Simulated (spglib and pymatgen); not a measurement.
Simulated powder pattern, Cu Kα1, λ = 1.54056 Å (kinematic, ideal powder, no thermal factors, no anomalous dispersion; the 14 strongest lines at most, above 1 %, up to 2θ = 90°):

```tsv
2θ (°)	I/Imax (%)
9.05	24
18.16	29
23.45	45
32.20	31
32.58	100
33.30	30
46.48	18
47.00	32
48.07	12
57.65	15
57.67	11
58.37	12
59.05	23
68.25	15
```

Task: To which candidate does the pattern belong?
(A) Ca2RuO4, Pbca (No. 61), a = 5.3854 Å, b = 5.4226 Å, c = 12.0925 Å, α = β = γ = 90.00°
(B) Ca3Ru2O7, Cmc2₁ (No. 36), a = 19.5200 Å, b = 5.3769 Å, c = 5.5560 Å, α = β = γ = 90.00°
(C) SrRuO3, Pnma (No. 62), a = 5.5433 Å, b = 7.8766 Å, c = 5.5752 Å, α = β = γ = 90.00°
(D) BaRuO3, P6₃/mmc (No. 194), a = b = 5.7815 Å, c = 9.6327 Å, α = β = 90.00°, γ = 120.00°

Result: B, Ca3Ru2O7, Cmc2₁ (No. 36), a = 19.5200 Å, b = 5.3769 Å, c = 5.5560 Å, α = β = γ = 90.00°

Other candidates: SrRuO3, DFT-relaxed, Materials Project mp-22390; Ca2RuO4, DFT-relaxed, Materials Project mp-21466; BaRuO3, DFT-relaxed, Materials Project mp-3597.

The structure is the DFT-relaxed one (GGA, GGA+U or r2SCAN) of Materials Project entry mp-3258. Analysis: spglib and pymatgen, 0.01 Å.
